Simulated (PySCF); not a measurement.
Gas-phase reaction: AlH₃ + F₂ ⇌ AlF₂ + 3 H

Method: PySCF energies plus ideal-gas RRHO corrections (1 bar). † marks an energy on the PBE0/def2-TZVP geometry and frequencies; other levels use their own. 6-31G* has spherical d functions here. Open shells (unrestricted): AlF₂ (multiplicity 2), H (multiplicity 2); the rest are closed-shell singlets. AlH₃: computed as isolated molecules; such fragments, hydroxides, amides, oligomers or adducts are transient or little studied in the gas. The harmonic model lacks anharmonicity and excited electronic states, which grow with temperature; levels with a mode under 35 cm⁻¹ are left out.

ΔH° and ΔS° at 298 K: BLYP/def2-TZVP† -79 kJ, 200 J/K; HF/6-31G* -305 kJ, 200 J/K; PBE/def2-SVP -75 kJ, 200 J/K; PBE0/def2-TZVP -123 kJ, 200 J/K.

Problem. With the heat capacities included, give log10 K (1 bar) at 800, 1400, 1800, 2000, 2500 K from BLYP/def2-TZVP†, HF/6-31G*, PBE/def2-SVP, PBE0/def2-TZVP.

Solution. 
| T (K) | BLYP/def2-TZVP† | HF/6-31G* | PBE/def2-SVP | PBE0/def2-TZVP |
|---|---|---|---|---|
| 800 | 16.2 | 30.9 | 15.9 | 19.1 |
| 1400 | 14.5 | 22.9 | 14.3 | 16.1 |
| 1800 | 14.0 | 20.5 | 13.8 | 15.2 |
| 2000 | 13.8 | 19.7 | 13.6 | 14.9 |
| 2500 | 13.5 | 18.3 | 13.4 | 14.4 |
